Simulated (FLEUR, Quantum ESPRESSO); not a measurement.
A FLEUR input for a self-consistent single point of ZrCu5 (P1, 6 atoms in the cell) (DFT, LDA (Perdew-Zunger), all-electron FLAPW (FLEUR), scalar-relativistic valence):

Input of the input generator:

```
ZrCu5 crystal
&input film=f /
0.0000000000 6.4468857118 6.4468857118
6.4468857118 0.0000000000 6.4468857118
6.4468857118 6.4468857118 -0.0000000000
1.0
1.0 1.0 1.0

6
40 0.0197200000 -0.0036330000 -0.0113460000
29 0.7420480000 0.7492340000 0.7497440000
29 0.3441120000 0.9022180000 0.3730380000
29 0.3931620000 0.3710320000 0.3832780000
29 0.8525590000 0.3885280000 0.3850300000
29 0.3983990000 0.3426200000 0.8702560000

&comp jspins=1 /
&exco xctyp='pz' /
&kpt div1=4 div2=4 div3=4 gamma=t /
&end /
```

```xml
<?xml version="1.0" encoding="UTF-8" standalone="no"?>
<fleurInput fleurInputVersion="0.39">
   <comment>
      ZrCu5 crystal                                                                                       
   </comment>
   <calculationSetup>
      <cutoffs Kmax="4.0" Gmax="14.0" GmaxXC="14.0" numbands="0"/>
      <scfLoop itmax="100" minDistance="0.00001" maxIterBroyd="15" imix="Anderson" alpha="0.05" precondParam="0.0" spinf="2.0"/>
      <coreElectrons ctail="T" frcor="F" kcrel="0" coretail_lmax="0"/>
      <xcFunctional name="pz" relativisticCorrections="F"/>
      <magnetism jspins="1"/>
      <soc l_soc="F" theta="0.0" phi="0.0" spav="F"/>
      <expertModes spex="0" secvar="F"/>
      <geometryOptimization l_f="T" forcealpha="1.0" forcemix="BFGS" epsdisp="0.00001" epsforce="0.00001"/>
      <ldaU l_linMix="F" mixParam="0.05" spinf="1.0"/>
   </calculationSetup>
   <cell>
      <bzIntegration valenceElectrons="67.0" mode="gauss" fermiSmearingEnergy="0.00183747">
         <kPointListSelection listName="default-1"/>
         <!-- k-points included here -->
         <xi:include xmlns:xi="http://www.w3.org/2001/XInclude" href="kpts.xml"> </xi:include>
      </bzIntegration>
      <!-- symmetry operations included here -->
      <xi:include xmlns:xi="http://www.w3.org/2001/XInclude" href="sym.xml"> </xi:include>
      <bulkLattice scale="1.0">
         <bravaisMatrix>
            <row-1>    0.0000000000000000     6.4468857118000003     6.4468857118000003</row-1>
            <row-2>    6.4468857118000003     0.0000000000000000     6.4468857118000003</row-2>
            <row-3>    6.4468857118000003     6.4468857118000003     0.0000000000000000</row-3>
         </bravaisMatrix>
      </bulkLattice>
   </cell>
   <atomSpecies>
      <species name="Zirconium (Zr)" element="Zr" atomicNumber="40">
         <mtSphere radius="2.63" gridPoints="925" logIncrement="0.014"/>
         <atomicCutoffs lmax="10" lnonsphr="8"/>
         <electronConfig flipSpins="F">
            <coreConfig>(1s1/2) (2s1/2) (2p1/2) (2p3/2) (3s1/2) (3p1/2) (3p3/2) (3d3/2) (3d5/2)</coreConfig>
            <valenceConfig>(4s1/2) (4p1/2) (4p3/2) (5s1/2) (4d3/2) (4d5/2)</valenceConfig>
            <stateOccupation state="(4d3/2)" spinUp="0.4" spinDown="0.4"/>
            <stateOccupation state="(4d5/2)" spinUp="0.6" spinDown="0.6"/>
         </electronConfig>
         <energyParameters s="5" p="5" d="4" f="4"/>
         <lo type="SCLO" l="0" n="4" eDeriv="0"/>
         <lo type="SCLO" l="1" n="4" eDeriv="0"/>
      </species>
      <species name="Copper (Cu)" element="Cu" atomicNumber="29">
         <mtSphere radius="1.96" gridPoints="691" logIncrement="0.018"/>
         <atomicCutoffs lmax="8" lnonsphr="6"/>
         <electronConfig flipSpins="F">
            <coreConfig>(1s1/2) (2s1/2) (2p1/2) (2p3/2) (3s1/2) (3p1/2) (3p3/2)</coreConfig>
            <valenceConfig>(4s1/2) (3d3/2) (3d5/2)</valenceConfig>
            <stateOccupation state="(4s1/2)" spinUp="0.5" spinDown="0.5"/>
         </electronConfig>
         <energyParameters s="4" p="4" d="3" f="4"/>
         <lo type="HELO" l="2" n="4" eDeriv="0"/>
      </species>
   </atomSpecies>
   <atomGroups>
      <atomGroup species="Zirconium (Zr)">
         <relPos label="                   1">.0197200000 -.0036330000 -.0113460000</relPos>
         <force calculate="T" relaxXYZ="TTT"/>
      </atomGroup>
      <atomGroup species="Copper (Cu)">
         <relPos label="                   2">-.2579520000 -.2507660000 -.2502560000</relPos>
         <force calculate="T" relaxXYZ="TTT"/>
      </atomGroup>
      <atomGroup species="Copper (Cu)">
         <relPos label="                   3">.3441120000 -.0977820000 .3730380000</relPos>
         <force calculate="T" relaxXYZ="TTT"/>
      </atomGroup>
      <atomGroup species="Copper (Cu)">
         <relPos label="                   4">.3931620000 .3710320000 .3832780000</relPos>
         <force calculate="T" relaxXYZ="TTT"/>
      </atomGroup>
      <atomGroup species="Copper (Cu)">
         <relPos label="                   5">-.1474410000 .3885280000 .3850300000</relPos>
         <force calculate="T" relaxXYZ="TTT"/>
      </atomGroup>
      <atomGroup species="Copper (Cu)">
         <relPos label="                   6">.3983990000 .3426200000 -.1297440000</relPos>
         <force calculate="T" relaxXYZ="TTT"/>
      </atomGroup>
   </atomGroups>
   <output dos="F" band="F" slice="F">
      <checks vchk="F" cdinf="F"/>
      <bandDOS minEnergy="-.5*Htr" maxEnergy="0.5*Htr" sigma="0.015" storeEVData="T"/>
      <vacuumDOS vacdos="F" integ="F" star="F" nstars="0" locx1="0.0" locy1="0.0" locx2="0.0" locy2="0.0" nstm="0" tworkf="0.0"/>
      <unfoldingBand unfoldBand="F" supercellX="1" supercellY="1" supercellZ="1"/>
      <plotting iplot="0" polar="F">
         <plot TwoD="T" vec1="  1.0  0.0  0.0" vec2="  0.0  1.0  0.0" vec3="  0.0  0.0  1.0" zero="  0.0  0.0  0.0" file="plot"/>
      </plotting>
      <chargeDensitySlicing numkpt="0" minEigenval="0.0" maxEigenval="0.0" nnne="0" pallst="F"/>
      <specialOutput eonly="F"/>
      <magneticCircularDichroism mcd="F" energyLo="-10.0" energyUp="0.0"/>
   </output>
  <!-- We include the file relax.xml here to enable relaxations (see documentation) -->
  <xi:include xmlns:xi="http://www.w3.org/2001/XInclude" href="relax.xml"> <xi:fallback/> </xi:include>
</fleurInput>
```

Write the same calculation as an input for Quantum ESPRESSO.

One input that does it (others would too):

```fortran
&control
 calculation = 'scf',
 prefix = 'run',
 outdir = './out',
 pseudo_dir = './',
 tprnfor = .true.,
 tstress = .true.,
/
&system
 ibrav = 0,
 nat = 6,
 ntyp = 2,
 ecutwfc = 55,
 ecutrho = 330,
 occupations = 'smearing',
 smearing = 'gaussian',
 degauss = 0.0036749,
/
&electrons
 conv_thr = 1.0d-9,
/
ATOMIC_SPECIES
Zr    91.2240  Zr.pz-spn-kjpaw_psl.1.0.0.UPF
Cu    63.5460  Cu.pz-dn-kjpaw_psl.1.0.0.UPF
CELL_PARAMETERS angstrom
   0.0000000000     3.4115450000     3.4115450000
   3.4115450000     0.0000000000     3.4115450000
   3.4115450000     3.4115450000     0.0000000000
ATOMIC_POSITIONS angstrom
Zr   -0.0511015326    0.0285682778    0.0548815244
Cu    5.1138309010    5.0893155386    5.0875756507
Cu    4.3505932305    2.4465894968    4.2519108798
Cu    2.5733625089    2.6488599998    2.6070822197
Cu    2.6390279271    4.2220905650    4.2340241494
Cu    4.1377810534    4.3280736220    2.5280196644
K_POINTS automatic
4 4 4  0 0 0
```

Basis settings and potentials, where a program has them, do not carry over. This input uses DFT, LDA (PZ), plane waves, PSlibrary PAW (LDA) pseudopotentials. LDA parametrisations can differ slightly between programs.

The starting cell comes from a database of computed structures (which also holds hypothetical and non-ambient phases and stackings), without a prior relaxation at this level. Its atoms were displaced at random from the sites of space group no. 216.
